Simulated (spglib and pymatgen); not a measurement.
Space group Fm-3m (No. 225); a = b = c = 6.404 Å, α = β = γ = 90.00°

| atom | site | symmetry | x | y | z |
|---|---|---|---|---|---|
| Li | 8c | -43m | 0.2500 | 0.2500 | 0.2500 |
| Li | 4b | m-3m | 0.5000 | 0.5000 | 0.5000 |
| Ag | 4a | m-3m | 0.0000 | 0.0000 | 0.0000 |

In the conventional cell, repeated periodically, the Ag atom at (0.0000, 0.0000, 0.0000) of the first cell is replaced by Sc; no atom relaxes.

Question: Which space group has the crystal after this change?

Answer: Cubic, point group m-3m (order 48, from 48), Pearson symbol cP16. (No energy is implied.) Sites in one of the equivalent settings:

Space group Pm-3m (No. 221); a = 6.404 Å, b = 6.404 Å, c = 6.404 Å, α = 90.00°, β = 90.00°, γ = 90.00°

```json
[
 {"atom": "Li", "site": "8g", "symmetry": ".3m", "x": "0.2500", "y": "0.2500", "z": "0.2500"},
 {"atom": "Li", "site": "3d", "symmetry": "4/mm.m", "x": "0.0000", "y": "0.0000", "z": "0.5000"},
 {"atom": "Sc", "site": "1a", "symmetry": "m-3m", "x": "0.0000", "y": "0.0000", "z": "0.0000"},
 {"atom": "Li", "site": "1b", "symmetry": "m-3m", "x": "0.5000", "y": "0.5000", "z": "0.5000"},
 {"atom": "Ag", "site": "3c", "symmetry": "4/mm.m", "x": "0.0000", "y": "0.5000", "z": "0.5000"}
]
```

Coordinates from mp-865875 of the Materials Project (computed, not measured). By spglib and pymatgen, symprec 0.01 Å.
